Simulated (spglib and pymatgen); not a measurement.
## LaPIr: a form to analyse

```
LaPIr
1.0
   -2.08059     2.08059     7.15203
    2.08059    -2.08059     7.15203
    2.08059     2.08059    -7.15203
La P Ir
2 2 2
Direct
  0.50079   0.50079   0.00000
  0.25079   0.75079   0.50000
  0.07971   0.07971   0.00000
  0.82971   0.32971   0.50000
  0.66209   0.16209   0.50000
  0.91209   0.91209   0.00000
```

Problem. Compute the reciprocal basis b1, b2, b3 (a_i·b_j = 2π δ_ij).

Solution. rows in 1/Å:
```
0.0000  1.5100  0.4393
1.5100  0.0000  0.4393
1.5100  1.5100  0.0000
```

Zone volume 2.003 Å⁻³.

Problem. Reduce the Γ-centred 11×11×11 Monkhorst–Pack mesh by symmetry and time reversal: how many points are left?

Solution. 126 of 1331.

Coordinates from mp-12919 of the Materials Project (computed, not measured). Analysis: spglib and pymatgen, 0.01 Å.
